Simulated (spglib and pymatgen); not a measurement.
**LiMnPO4 structure problem**

Space group Pnma (No. 62); a = 10.5942 Å, b = 6.1786 Å, c = 4.7920 Å, α = β = γ = 90.00°

| atom | site | symmetry | x | y | z |
|---|---|---|---|---|---|
| Li | 4a | -1 | 0.0000 | 0.0000 | 0.0000 |
| Mn | 4c | .m. | 0.2188 | 0.7500 | 0.4725 |
| P | 4c | .m. | 0.0921 | 0.2500 | 0.4104 |
| O | 4c | .m. | 0.0966 | 0.2500 | 0.7314 |
| O | 4c | .m. | 0.4557 | 0.2500 | 0.2100 |
| O | 8d | 1 | 0.1611 | 0.0495 | 0.2775 |

Q: List the spots of the zero-order Laue zone for the beam along [1 -1 0].

A: one of each Friedel pair, out to 0.70 1/Å (kinematic intensities, thin crystal, no double diffraction; above 0.5 % of the strongest):

```
hkl     g (1/Å)  d (Å)  I (%)
------  -------  -----  -----
111       0.280  3.566     38
1 1 -1    0.280  3.566     38
220       0.375  2.669    0.6
221       0.429  2.331     32
2 2 -1    0.429  2.331     32
112       0.457  2.186     24
1 1 -2    0.457  2.186     24
222       0.561  1.783    100
2 2 -2    0.561  1.783    100
331       0.600  1.668     59
3 3 -1    0.600  1.668     59
113       0.653  1.530     27
1 1 -3    0.653  1.530     27
332       0.700  1.428    5.3
3 3 -2    0.700  1.428    5.3
```

The structure is the DFT-relaxed one (GGA, GGA+U or r2SCAN) of Materials Project entry mp-18997. Analysis: spglib and pymatgen, 0.01 Å.
